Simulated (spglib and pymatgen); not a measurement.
CaGe$_{2}$ structure problem

A powder of CaGe₂ is hexagonal.

Simulated powder pattern, Co Kα, λ = 1.79026 Å (kinematic, ideal powder, no thermal factors, no anomalous dispersion; the 18 strongest lines at most, above 1 %, up to 2θ = 90°):

```json
[
 {"2θ (°)": "20.29", "I/Imax (%)": "54"},
 {"2θ (°)": "31.65", "I/Imax (%)": "71"},
 {"2θ (°)": "36.42", "I/Imax (%)": "100"},
 {"2θ (°)": "41.26", "I/Imax (%)": "9.9"},
 {"2θ (°)": "43.35", "I/Imax (%)": "80"},
 {"2θ (°)": "51.79", "I/Imax (%)": "53"},
 {"2θ (°)": "53.11", "I/Imax (%)": "82"},
 {"2θ (°)": "57.44", "I/Imax (%)": "22"},
 {"2θ (°)": "63.16", "I/Imax (%)": "10"},
 {"2θ (°)": "66.11", "I/Imax (%)": "18"},
 {"2θ (°)": "69.39", "I/Imax (%)": "12"},
 {"2θ (°)": "70.89", "I/Imax (%)": "18"},
 {"2θ (°)": "72.05", "I/Imax (%)": "23"},
 {"2θ (°)": "77.36", "I/Imax (%)": "17"},
 {"2θ (°)": "83.89", "I/Imax (%)": "8.8"},
 {"2θ (°)": "87.03", "I/Imax (%)": "8.5"},
 {"2θ (°)": "87.61", "I/Imax (%)": "10"},
 {"2θ (°)": "89.70", "I/Imax (%)": "16"}
]
```

Q: Index the lines and give the lattice centring and cell parameters.

A: Centring P, a = b = 4.005 Å, c = 10.163 Å, α = β = 90.00°, γ = 120.00°. Lines: 20.29° (0002), 31.65° (1 0 -1 1), 36.42° (1 0 -1 2), 41.26° (0004), 43.35° (1 0 -1 3), 51.79° (1 0 -1 4), 53.11° (1 1 -2 0), 57.44° (1 1 -2 2), 63.16° (2 0 -2 1), 66.11° (2 0 -2 2), 69.39° (1 1 -2 4), 70.89° (2 0 -2 3), 72.05° (1 0 -1 6), 77.36° (2 0 -2 4), 83.89° (1 0 -1 7), 87.03° (2 1 -3 1), 87.61° (1 1 -2 6), 89.70° (2 1 -3 2). The structure behind the pattern has space group P6₃mc (No. 186); the lines alone need not fix it.

Coordinates from mp-13286 of the Materials Project (computed, not measured). By spglib and pymatgen, symprec 0.01 Å.
